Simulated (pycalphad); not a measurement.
All values are pycalphad results on the COST 507 light-alloy database (1999) (1 atm), not direct measurements. The database dates from 1999; later assessments differ in places, in temperatures and in the compounds included. Phase fractions are per mole of atoms. Diffusion is slow at the low end, where real alloys seldom reach equilibrium.

Question: Give the equilibrium state of Al-37.05Ta (at.%) at 1277 °C.

Answer: AL3TA2_H, fraction 0.803, with 40.0 Ta at.%; AL3M_D022, fraction 0.197, with 25.0 Ta at.%.

Question: Give the equilibrium state of Al-37.05Ta (at.%) at 477 °C.

Answer: AL3TA2_L, fraction 0.803, with 40.0 Ta at.%; AL3M_D022, fraction 0.197, with 25.0 Ta at.%.

Database names, with the compositions (at.%) that they take in these runs: AL3TA2_H: Al 60 Ta 40; AL3M_D022: Al 75 Ta 25; AL3TA2_L: Al 60 Ta 40.
